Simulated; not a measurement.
System: NaH, charge -1, multiplicity 2. 
Coordinates optimised at B3LYP-D3(BJ)/def2-TZVP:
```
Na
H 1 2.0327
```
Charge -1, spin multiplicity 2.

Basis-set convergence of Hartree-Fock and CCSD correlation energies (hartree) with the program. Valence correlation only, unless marked. Open shells are spin-unrestricted. No spin-orbit coupling. No relativistic terms.

```json
[
 {"basis": "def2-SVPD", "functions": "26", "E(HF)": "-162.33139", "E(corr, CCSD)": "-0.03495"},
 {"basis": "def2-TZVPPD", "functions": "52", "E(HF)": "-162.39463", "E(corr, CCSD)": "-0.03751"},
 {"basis": "def2-QZVPPD", "functions": "91", "E(HF)": "-162.40295", "E(corr, CCSD)": "-0.03842"}
]
```

Extrapolating the two largest sets (X = 3 and 4) as X^-3: E(corr) = (64·(-0.03842) - 27·(-0.03751))/37 = -0.0391 Eh, an estimate of the basis-set limit. The largest set recovers 98.3 % of it, the smallest 89.4 %.
